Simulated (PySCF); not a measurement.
Computed with PBE-D3(BJ)/def2-TZVP // M06-2X/def2-TZVP (PySCF 2.14.0). Gas-phase values, no solvent. One relaxed conformer stands for a flexible species; it need not be the lowest. Excitations are Tamm–Dancoff values on a coarser integration grid. The basis has no diffuse functions, so Rydberg states are missing or too high.

Reference species (SMILES): `C#CCO` (neutral, multiplicity 1).

- LUMO: -0.64 eV
- HOMO–LUMO gap: 5.85 eV
- S1 oscillator strength: 0.006
- S1 excitation (TDA): 5.99 eV

Changed species: `O=CC=C` (C–C–C–O torsion 180°).

**Question.** Give the shifts of the LUMO, HOMO–LUMO gap, S1 oscillator strength and S1 excitation (TDA).

**Answer.** the LUMO falls by 2.25 eV, to -2.89 eV; the HOMO–LUMO gap falls by 2.80 eV, to 3.05 eV; the S1 oscillator strength is nearly the same; the S1 excitation (TDA) decreases by 2.74 eV, to 3.25 eV.
